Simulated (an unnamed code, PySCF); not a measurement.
Gas-phase reaction (SMILES): F/C=C/C(F)(F)F [(E)-1,3,3,3-tetrafluoroprop-1-ene] + 5 C (CH4) -> C=C (C2H4) + CC (C2H6) [ethane] + 4 CF (CH3F) [fluoromethane]; bond separation energy.

Each molecule is optimised on its own at B3LYP-D3(BJ)/def2-TZVP (unnamed code), one conformer each, not searched for the lowest. Correlated levels leave the core frozen unless marked. Spin-orbit coupling is left out. Non-relativistic. Basis-set limits of correlation are two-point, X^-3; Hartree-Fock from the larger set. The bracket is a focal-point correction in the basis named. Thermal terms are rigid-rotor harmonic-oscillator values from B3LYP-D3(BJ) frequencies (unnamed code or PySCF) at 298.15 K and 1 atm. 1 Eh = 627.5095 kcal/mol.

| species | E, RI-MP2/CBS(cc-pVTZ,cc-pVQZ)+[CCSD(T)-MP2]/cc-pVTZ (unnamed code) (Eh) | E, PBE0-D4/def2-TZVPD (unnamed code + dftd4) (Eh) | H - E (Eh) | G - E (Eh) |
|---|---|---|---|---|
| F/C=C/C(F)(F)F | -514.48832 | -514.59204 | 0.05690 | 0.01848 |
| C (CH4) | -40.46125 | -40.47492 | 0.04840 | 0.02728 |
| C=C (C2H4) | -78.47961 | -78.51403 | 0.05494 | 0.03009 |
| CC (C2H6) | -79.71807 | -79.75255 | 0.07887 | 0.05302 |
| CF (CH3F) | -139.63110 | -139.65620 | 0.04297 | 0.01769 |

Work out ΔE and ΔH, ΔG, ΔS and the equilibrium constant at 298.15 K at the first level, then ΔH at the second.


1. ΔE = [(-78.47961) + (-79.71807) + 4×(-139.63110)] - [(-514.48832) + 5×(-40.46125)] = 0.07249 Eh = 45.5 kcal/mol at RI-MP2/CBS(cc-pVTZ,cc-pVQZ)+[CCSD(T)-MP2]/cc-pVTZ.
2. The terms H - E add up to 0.00679 Eh, so ΔH = (0.07249 + (0.00679))×627.5095 = 49.7 kcal/mol.
3. The terms G - E add up to -0.00101 Eh, so ΔG = 44.9 kcal/mol, and ΔS = (0.00679 - (-0.00101))×627509.5/298.15 = 16.4 cal/(mol K).
4. log10 K = -ΔG/(RT ln 10) = -32.9, with RT ln 10 = 1.3642 kcal/mol.
5. With ΔH and ΔS taken as constant, ΔG changes sign near ΔH/ΔS = 3030 K, a rough figure that leaves out heat capacities.
6. At PBE0-D4/def2-TZVPD the same steps give ΔE = 47.2 and ΔH = 51.5 kcal/mol, a shift of +1.8 from the first level.
7. These values are not checked against measurement here, since the tables used lack a sound gas-phase enthalpy of formation for at least one species.
